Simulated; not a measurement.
## GeBrCl (2H monolayer (Janus)): the G0W0 gap against the k mesh

Wanted: mesh convergence of the gap correction in GeBrCl (2H monolayer (Janus)).

Main program and level: unnamed code; G0W0 on PBEsol, plane waves, PAW.

## 1. Starting point

The cell holds 3 atoms: 1 Ge, 1 Cl and 1 Br. Its edges and angles: a = 3.775 Å, b = 3.775 Å, c = 30.000 Å, α = 90.0°, β = 90.0°, γ = 120.0°. Vacuum lies along c.

The structure was relaxed with PBEsol. The runs that relaxed it are not among those shown. The default PAW set here is soft_2. Its files were made with PBE. The Coulomb interaction is cut off across the vacuum.

## 2. The 3×3×1 mesh

G0W0 replaces the xc potential by the self-energy, built once from these orbitals. Only a window of levels is corrected, while the sums run over the empty bands that the input names.

input.yaml reads:

```yaml
crystal:
  lattice:
    - [3.7754930087, 0.0, 0.0]
    - [-1.8877465043, 3.2696728573, 0.0]
    - [0.0, 0.0, 30.0]
  atoms:
    - { symbol: Ge, position: [0.3333333333, 0.6666666667, 0.5030055401] }
    - { symbol: Cl, position: [0.6666666667, 0.3333333333, 0.5563359952] }
    - { symbol: Br, position: [0.6666666667, 0.3333333333, 0.4436640048] }
  periodic: [true, true, false]
kpoints:
  mp_grid: { grid: [3, 3, 1] }
hamiltonian:
  xc: pbesol
scf:
  occupations: { method: fixed }
gw:
  n_empty_bands: 228
  ecut_chi: 42.0
  qp_bands: [v2, c2]
  qp_kpoints: band_edges
  screening: { model: contour_deformation }
```

The run is started by

```bash
$ dft run input.yaml --threads 8 --pin off --max-ram 13824MiB --backend cpu --events-out ev --progress --plain --runs-dir out
```

Numbers of over 12 decimals in the logs are rounded to 6 here.

What it wrote:

```text
Engine: dft, aarch64-unknown-linux-gnu
Pseudopotentials: kind: paw
Pseudopotential: Ge, paw, valence charge 14, recommended cutoff 420 eV (normal), Ge.paw
Pseudopotential: Cl, paw, valence charge 7, recommended cutoff 420 eV (normal), Cl.paw
Pseudopotential: Br, paw, valence charge 7, recommended cutoff 420 eV (normal), Br.paw
Functional definition: PBEsol
  exchange = pbesol_x
  correlation = pbesol_c
Crystal: 3 atoms, lattice volume = 370.339 Å³
Basis set: ecut = 420 eV, 7265 PW (Γ)
Bands: 18, of which v1, the nominal top of the filled ones, is band 14 counted from 1 (13 counted from 0)
Symmetry: 6 space group operations
Space group: P3m1 (ITA 156), of the structure as read, at distance tolerance 7.2e-5 Å
k-points: 3 of 9 (time reversal used)
Non-local potential: Ge, projectors of the file, l = 0: 2, l = 1: 2, l = 2: 3, l = 3: 1
Non-local potential: Cl, projectors of the file, l = 0: 2, l = 1: 2, l = 2: 2
Non-local potential: Br, projectors of the file, l = 0: 2, l = 1: 2, l = 2: 2
PAW form: soft (Blöchl's): semilocal exchange-correlation on the pseudo side does not see the compensation charge
PAW frozen core: Ge, regenerated for the run's functional, and the local potential with it (the file was generated under x = pbe(κ = 0.804, μ = 0.219515), c = pbe(β = 0.066725))
PAW frozen core: Cl, regenerated for the run's functional, and the local potential with it (the file was generated under x = pbe(κ = 0.804, μ = 0.219515), c = pbe(β = 0.066725))
PAW frozen core: Br, regenerated for the run's functional, and the local potential with it (the file was generated under x = pbe(κ = 0.804, μ = 0.219515), c = pbe(β = 0.066725))
PAW one-centre angular grid: Ge, 590 points (default); XC on 64 Gauss nodes
PAW one-centre angular grid: Cl, 110 points (default); XC on 64 Gauss nodes
PAW one-centre angular grid: Br, 110 points (default); XC on 64 Gauss nodes
Initial density: superposition of atomic densities (neutral atoms: chi_scale 0, normalization atom), corrected by the library's trained network
Initial wavefunctions: pseudopotential atomic-orbital guess
Functional: x = pbesol(κ = 0.804, μ = 0.123457), c = pbesol(β = 0.046)
SCF iter   1: F=—  HF=-8052.357965 eV  |F-HF|=—  |Δ(HF+E_count)|=         —  Δρ=2.03e-3  dr2=3.85e-2  ethr=1.77e-3  ⟨swp⟩=6.7  Hψ=272  notcnv=0  defer=4
preconditioner: auto → none  [insulator: Δε(μ)=2.843 eV  Ē_g=9.983 eV  n_scr=16 (ndim 8)  ℏωp=8.2 eV  f_vac=0.766  ε∞_Penn≈1.7]
SCF iter   2: F=—  HF=-8052.377084 eV  |F-HF|=—  |Δ(HF+E_count)|=   1.91e-2  Δρ=2.45e-3  dr2=2.03e-1  ethr=1.38e-4  ⟨swp⟩=4.0  Hψ=135  notcnv=0  defer=5
SCF iter   3: F=—  HF=-8052.354997 eV  |F-HF|=—  |Δ(HF+E_count)|=   2.21e-2  Δρ=8.52e-4  dr2=2.23e-2  ethr=1.38e-4  ⟨swp⟩=3.3  Hψ=92  notcnv=0  defer=5
SCF iter   4: F=—  HF=-8052.352438 eV  |F-HF|=—  |Δ(HF+E_count)|=   2.56e-3  Δρ=3.31e-4  dr2=6.27e-4  ethr=7.98e-5  ⟨swp⟩=2.7  Hψ=80  notcnv=0  defer=5
SCF iter   5: F=—  HF=-8052.352637 eV  |F-HF|=—  |Δ(HF+E_count)|=   2.00e-4  Δρ=1.13e-4  dr2=4.43e-5  ethr=2.24e-6  ⟨swp⟩=3.7  Hψ=105  notcnv=0  defer=5
SCF iter   6: F=—  HF=-8052.352681 eV  |F-HF|=—  |Δ(HF+E_count)|=   4.40e-5  Δρ=3.33e-5  dr2=5.30e-6  ethr=1.58e-7  ⟨swp⟩=2.7  Hψ=99  notcnv=0  defer=5
SCF iter   7: F=—  HF=-8052.352687 eV  |F-HF|=—  |Δ(HF+E_count)|=   5.25e-6  Δρ=1.12e-5  dr2=3.70e-7  ethr=1.89e-8  ⟨swp⟩=3.3  Hψ=105  notcnv=0  defer=5
SCF iter   8: F=-8052.352687 eV  HF=-8052.352687 eV  |F-HF|=5.17e-8  |Δ(HF+E_count)|=   7.47e-7  Δρ=2.98e-6  dr2=2.31e-8  ethr=3.57e-10  ⟨swp⟩=16.3  Hψ=332  notcnv=0
SCF 1 converged in 8 iterations: F = -8052.352687 eV  dr2 = 2.31e-8
[...]
NSCF: frozen V_eff on 3 k-points
G₀W₀ screening: q 1/3
[... further progress lines ...]
NSCF: frozen V_eff on 1 k-points
SCF converged after 8 iterations
Free energy (F): -8052.352687 eV
Harris-Foulkes:  -8052.352687 eV  (|F-HF|=5.17e-8)
Internal energy: -8052.352687 eV  (E = F + TS)
E sigma→0 (E₀):  -8052.352687 eV
Fermi energy:    -7.134413 eV
--- Per-component energies (eV) ---
  E_band       = -525.533311
  E_kinetic    = 401.390217
  E_local      = -37506.461369  (includes V_loc(G=0)·N_el)
  E_nonlocal   = 512.727084
  E_hartree    = 18330.880708
  E_xc         = -440.865248
  E_vxc        = -287.483636  (∫ρ·V_xc dr)
  E_paw        = -4815.771267  (= ΣΔE_a)
  E_vpaw       = -307.465691  (= ΣTr[D̂ρ^β])
  E_aug_tail   = 0.000396  (compensation charges beyond the density's cutoff)
  E_ewald      = 15464.658152
  E_core_change = 1.088639  (= ΣΔE_core)
  E_smearing   = -0.000000  (= −TS)
  E_closure    = 0.000000  (closes the sum)
  Σ components = -8052.352687   (vs F -8052.352687, Δ=0.00e0)
--- Band table (eV) ---
  k-point 0: bands = [... 10 lower, -8.5302, -7.5056, -7.5056, -7.4607, -3.6419, -2.8497, -2.8497, -0.5228]
  k-point 1: bands = [... 10 lower, -9.1213, -8.1881, -8.0013, -7.2683, -4.0023, -2.5729, -2.5075, 0.5212]
  k-point 2: bands = [... 10 lower, -10.1625, -9.2589, -7.9117, -7.1344, -4.2396, -2.0289, -1.9244, 2.2064]
--- G₀W₀: contour deformation, 6 samples at zero and on the imaginary axis and 1 off it, 9 q-points, 228 empty bands' worth ---
  eigenvalues of the whole cell's RPA ε∞ on this k-mesh (on a slab, of 1 + 4πα/V) = 1.1590, 2.0494, 2.0494; static W/v taken at q = 0 is 0.622176
  gw.qp_kpoints: band_edges: 3 of 3 stored k-points solved, in 1 pass; an edge of the gap read off the rows below is read off those points alone
    ik  band        ε_KS         Σx   Σc(E_QP)       V_xc       Z   E_QP_lin       E_QP  E_QP is
     0    13     -7.5056   -19.9917     2.8173   -16.5784  0.7378    -8.1112    -8.1016  root
     0    14     -7.4607   -18.1136     1.9718   -15.6735  0.7513    -7.9339    -7.9290  root
     0    15     -3.6419    -8.1446    -3.3591   -12.4826  0.7827    -2.6429    -2.6631  root
     0    16     -2.8497    -8.3425    -3.7127   -13.2071  0.7600    -1.6594    -1.6978  root
     1    13     -8.0013   -19.7149     2.9334   -16.1574  0.7288    -8.6372    -8.6253  root
     1    14     -7.2683   -18.5125     2.0468   -16.0320  0.7495    -7.7060    -7.7019  root
     1    15     -4.0023    -8.3674    -3.1894   -12.4619  0.7729    -3.0800    -3.0972  root
     1    16     -2.5729    -9.0101    -3.4406   -13.5600  0.7665    -1.4313    -1.4636  root
     2    13     -7.9117   -19.9614     3.0193   -16.3432  0.7269    -8.5215    -8.5106  root
     2    14     -7.1344   -18.8515     2.1089   -16.3233  0.7489    -7.5575    -7.5537  root
     2    15     -4.2396    -9.0360    -2.9594   -12.9209  0.7696    -3.2969    -3.3142  root
     2    16     -2.0289    -9.6563    -3.7357   -14.5380  0.7399    -0.8649    -0.8830  root
```

Elapsed: 9.4 s, on 8 threads of Arm Neoverse V2, shared host; peak memory 1.7 GiB; 60 s of CPU time.

Numbers from this step:

```yaml
bands_summed: 242
plane_waves_in_the_screening_matrix: 181
q_points_in_the_mesh: 9
g0w0_gap_on_the_mesh: 4.239 eV
k_of_the_valence_top: 0.3333, 0.3333, 0
k_of_the_conduction_bottom: 0.3333, 0.3333, 0
starting_gap_on_the_mesh: 2.895 eV
z_at_the_valence_top: 0.7489
z_at_the_conduction_bottom: 0.7696
least_direct_g0w0_gap_on_the_computed_points: 4.239 eV
```

The gap on the mesh goes from 2.89 eV to 4.24 eV, a correction of +1.34 eV. Between the two edge states, bare exchange in place of the xc potential would open the gap by 6.41 eV, and correlation takes back 5.07 eV.

## 3. The 6×6×1 mesh

Only the mesh changes. It samples the long-range screening, which converges on its own terms.

Edit input.yaml of step 2 so:

```diff
@@ -11,3 +11,3 @@
 kpoints:
-  mp_grid: { grid: [3, 3, 1] }
+  mp_grid: { grid: [6, 6, 1] }
 hamiltonian:
```

What it wrote:

```text
[...]
Crystal: 3 atoms, lattice volume = 370.339 Å³
Basis set: ecut = 420 eV, 7265 PW (Γ)
Bands: 18, of which v1, the nominal top of the filled ones, is band 14 counted from 1 (13 counted from 0)
Symmetry: 6 space group operations
[...]
k-points: 7 of 36 (time reversal used)
[...]
SCF iter   1: F=—  HF=-8052.393699 eV  |F-HF|=—  |Δ(HF+E_count)|=         —  Δρ=1.99e-3  dr2=3.09e-2  ethr=1.77e-3  ⟨swp⟩=6.7  Hψ=653  notcnv=0  defer=10
[...]
SCF iter   8: F=-8052.389326 eV  HF=-8052.389326 eV  |F-HF|=3.24e-8  |Δ(HF+E_count)|=   7.38e-7  Δρ=2.46e-6  dr2=1.35e-8  ethr=3.57e-10  ⟨swp⟩=18.9  Hψ=833  notcnv=0
SCF 1 converged in 8 iterations: F = -8052.389326 eV  dr2 = 1.35e-8
[...]
NSCF: frozen V_eff on 7 k-points
G₀W₀ screening: q 1/7
[... further progress lines ...]
SCF converged after 8 iterations
Free energy (F): -8052.389326 eV
[...]
0    13     -7.5412   -19.8400     2.6419   -16.5860  0.7429    -8.1628    -8.1532  root
     0    14     -7.4758   -18.1880     1.9403   -15.6893  0.7531    -8.0413    -8.0341  root
     0    15     -3.6569    -8.2620    -3.1778   -12.4918  0.7917    -2.5845    -2.6050  root
     0    16     -2.8669    -8.4022    -3.6000   -13.2055  0.7655    -1.6232    -1.6635  root
     1    13     -7.7259   -19.7384     2.7007   -16.4064  0.7392    -8.3678    -8.3571  root
     1    14     -6.9289   -19.0747     1.9290   -16.6687  0.7565    -7.4105    -7.4060  root
     1    15     -3.4892    -8.0926    -3.3147   -12.4875  0.7769    -2.3832    -2.4090  root
     1    16     -2.9028    -9.3027    -3.2665   -13.7327  0.7766    -1.7086    -1.7393  root
[...]
6    13     -7.9266   -20.0740     3.0270   -16.3534  0.7274    -8.6351    -8.6201  root
     6    14     -7.1522   -18.9057     2.0602   -16.3286  0.7510    -7.6749    -7.6690  root
     6    15     -4.2587    -9.0492    -2.8494   -12.9264  0.7747    -3.2103    -3.2308  root
     6    16     -2.0456    -9.6046    -3.7298   -14.5415  0.7448    -0.7875    -0.8386  root
[key lines of the parts left out:]
Fermi energy:    -6.883554 eV
```

Elapsed: 30 s, on 8 threads; peak memory 3.5 GiB; 3.6 min of CPU time.

Numbers from this step:

- bands summed: 242
- plane waves in the screening matrix: 181
- q-points in the mesh: 36
- G0W0 gap on the mesh: 4.064 eV
- k of the valence top: 0.1667, 0.1667, 0
- k of the conduction bottom: 0, -0.5, 0
- starting gap on the mesh: 2.625 eV
- Z at the valence top: 0.7552
- Z at the conduction bottom: 0.7807
- least direct G0W0 gap on the computed points: 4.438 eV

Against the run with 3×3×1 mesh, 228 empty bands, screening to 42 eV, the gap moves by −0.18 eV, while the start moved by −0.27 eV. A band edge is found at another k point on this mesh.

## 4. The 9×9×1 mesh

Edit input.yaml of step 3 so:

```diff
@@ -11,3 +11,3 @@
 kpoints:
-  mp_grid: { grid: [6, 6, 1] }
+  mp_grid: { grid: [9, 9, 1] }
 hamiltonian:
```

What it wrote:

```text
[...]
Crystal: 3 atoms, lattice volume = 370.339 Å³
Basis set: ecut = 420 eV, 7265 PW (Γ)
Bands: 18, of which v1, the nominal top of the filled ones, is band 14 counted from 1 (13 counted from 0)
Symmetry: 6 space group operations
[...]
k-points: 12 of 81 (time reversal used)
[...]
1    16     -3.1905    -8.4042    -3.3423   -12.8836  0.7772    -2.0238    -2.0534  root
[...]
11    13     -7.9269   -20.0823     3.0272   -16.3536  0.7275    -8.6438    -8.6284  root
    11    14     -7.1525   -18.9082     2.0544   -16.3288  0.7512    -7.6836    -7.6776  root
    11    15     -4.2589    -9.0481    -2.8405   -12.9264  0.7753    -3.2004    -3.2212  root
    11    16     -2.0458    -9.5999    -3.7199   -14.5414  0.7453    -0.7787    -0.8242  root
[key lines of the parts left out:]
SCF converged after 8 iterations
Free energy (F): -8052.389677 eV
Fermi energy:    -6.854936 eV
```

It took 97 s on 8 threads; peak memory 3.6 GiB.

This step gave:

| Quantity | Value |
| --- | --- |
| bands summed | 242 |
| plane waves in the screening matrix | 181 |
| G0W0 gap on the mesh | 4.079 eV |
| k of the valence top | 0.1111, 0.1111, 0 |
| k of the conduction bottom | 0, 0.4444, 0 |
| starting gap on the mesh | 2.596 eV |
| least direct G0W0 gap on the computed points | 4.456 eV |

Against the run with 6×6×1 mesh, 228 empty bands, screening to 42 eV, the gap moves by +0.015 eV, while the start moved by −0.03 eV. A band edge is found at another k point on this mesh.

## 5. The meshes together

Times are wall times on 8 threads of Arm Neoverse V2, shared host, good to a factor of about two.

```tsv
mesh	points	irreducible	start (eV)	G0W0 (eV)	shift (eV)	mean of 1 + 4πα/V (set by the cell height)	time
3×3×1	9	3	2.895	4.239	+1.345	1.75	9.4 s
6×6×1	36	7	2.625	4.064	+1.439	1.71	30 s
9×9×1	81	12	2.596	4.079	+1.483	1.71	97 s
```

## 6. Results

```yaml
3x3x1: 4.239 eV (shift +1.345)
6x6x1: 4.064 eV (shift +1.439)
9x9x1: 4.079 eV (shift +1.483)
settings: PBEsol start, 228 empty bands, 42 eV
```

In words: The shift is +1.34 eV on 3×3×1 and +1.48 eV on 9×9×1. On 9×9×1 the edges lie at (0.111, 0.111, 0.000) and (0.000, 0.444, 0.000), on 6×6×1 at (0.167, 0.167, 0.000) and (0.000, 0.500, 0.000), so these two shifts belong to different pairs of states. The mean of 1 + 4πα/V (set by the cell height) ranges from 1.71 to 1.75 and ends at 1.71. On 9×9×1 the states that bound the G0W0 gap lie 2.643 eV apart in the start, so part of the shift is a change of edge. The starting gap changes too, by 0.30 eV, since the meshes hold different points and converge the density differently. From 9 to 81 points the time grows 10-fold. Bands and cutoff are modest here, so the values stand off the basis limit. The mesh in the plane is coarse for a sheet; gap and any exciton binding can still move on denser ones. The many-body steps are scalar-relativistic: spin-orbit coupling is not in them.

[Paths, hosts, dates, memory and timing lines, banners, echoed tables and standing remarks are left out of the program output.]

[Logs are printed without paths, hosts, clocks, repeated set-up lines and the standing remarks that a program may print on its own settings, such as how far it seeks lower states.]

[Runs of the session that timed out or met a known fault of the program may be left out.]

[Cells called generated may have been cut or substituted from an entry of the Crystallography Open Database or the Materials Project.]

[Hosts, paths, dates, database ids (printed as entryN), source tags and the programs' standing remarks are cut or masked in the printed files.]
